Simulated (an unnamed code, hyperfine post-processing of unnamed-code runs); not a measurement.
# Li3CrSiBO7: isotropic lines and sites in a paramagnetic 7Li spectrum

Calculated values: DFT, r2SCAN, plane-wave PAW, default files (PAW set soft_2), collinear spin, scalar-relativistic (unnamed code), contact and point-dipole shifts scaled to 320 K with Θ = 0 K (a pure Curie law); spin-only moments, above the ordering temperature.

```cif
data_structure
_symmetry_space_group_name_H-M 'P 1'
_symmetry_Int_Tables_number 1
_cell_length_a 5.0979
_cell_length_b 6.2853
_cell_length_c 8.3556
_cell_angle_alpha 90.000
_cell_angle_beta 95.279
_cell_angle_gamma 90.000
_cell_volume 266.59
loop_
_atom_site_label
_atom_site_type_symbol
_atom_site_fract_x
_atom_site_fract_y
_atom_site_fract_z
_atom_site_occupancy
Cr1 Cr 0.20268 0.25000 0.81761 1
Cr2 Cr 0.79732 0.75000 0.18239 1
Si3 Si 0.27471 0.75000 0.92851 1
Si4 Si 0.72529 0.25000 0.07149 1
O5 O 0.63078 0.75000 0.60838 1
O6 O 0.03796 0.25000 0.58705 1
O7 O 0.47514 0.25000 0.67974 1
O8 O 0.18418 0.94910 0.80807 1
O9 O 0.18418 0.55090 0.80807 1
O10 O 0.59144 0.75000 0.97493 1
O11 O 0.87372 0.25000 0.90788 1
O12 O 0.12628 0.75000 0.09212 1
O13 O 0.40856 0.25000 0.02507 1
O14 O 0.81582 0.44910 0.19193 1
O15 O 0.81582 0.05090 0.19193 1
O16 O 0.52486 0.75000 0.32026 1
O17 O 0.96204 0.75000 0.41295 1
O18 O 0.36922 0.25000 0.39162 1
B19 B 0.29221 0.25000 0.54087 1
B20 B 0.70779 0.75000 0.45913 1
Li21 Li 0.23056 0.75000 0.60186 1
Li22 Li 0.73856 0.99812 0.74879 1
Li23 Li 0.73856 0.50188 0.74879 1
Li24 Li 0.26144 0.49812 0.25121 1
Li25 Li 0.26144 0.00188 0.25121 1
Li26 Li 0.76944 0.25000 0.39814 1
```

7Li MAS at 9.4 T (155.6 MHz), 40 kHz, 320 K; contact and dipolar shift alone, no orbital or quadrupolar part; lines under 1.5 % of the strongest are left out. Lines of the NMR spectrum (strongest = 100):

```
position (ppm)  intensity
        -309.5         12
        -142.3        2.1
         -52.4        100
         114.8         56
         204.8        8.8
         372.0        2.7
         461.9        2.3
```

Q: Find the isotropic shifts among the lines and assign them to the Li sites.

Sidebands are spaced by 257 ppm (the spinning rate over the resonance of 155.6 MHz). An isotropic line need not be the tallest: it is the area-weighted centre of its own family of sidebands, and the one that stays put when the rate is changed. Isotropic shifts: 115 ppm for atom 21 and the 1 atom equivalent to it (3 Cr through links of 127° (2) and 161° (1)), reduced anisotropy -201 ppm; -52 ppm for atom 22 and the 3 atoms equivalent to it (2 Cr through links of 85 to 90° (2) and 109° (1)), reduced anisotropy 299 ppm. The families' total areas stand as 1:2, which settles the match.

Wall times in the study that this comes from, which may hold more runs than are used here (unnamed code, Li3CrSiBO7, 26 atoms), all on 4 threads of Arm Neoverse V2, shared host:

| run | level | k-mesh | cutoff | runs | wall time |
| --- | --- | --- | --- | --- | --- |
| relaxation of atoms and fields at the nuclei | r2SCAN, spin-polarised | 4×4×3 | 500 eV | 1 | 3.8 min |
| SCF and fields at the nuclei | r2SCAN, spin-polarised | 5×4×3 | 500 eV | 2 | 1.9 to 2.7 min each |
| SCF and fields at the nuclei | r2SCAN+U, spin-polarised | 5×4×3 | 500 eV | 1 | 1.8 min |
| SCF and fields at the nuclei | LDA+U, spin-polarised | 5×4×3 | 420 eV | 1 | 48 s |
| SCF and fields at the nuclei (altered settings) | r2SCAN, spin-polarised | 1×1×1 | 500 eV | 1 | 24 s |

[Logs are printed without paths, hosts, clocks, repeated set-up lines and the standing remarks that a program may print on its own settings, such as how far it seeks lower states.]

[Hosts, paths, dates, database ids (printed as entryN), source tags and the programs' standing remarks are cut or masked in the printed files.]
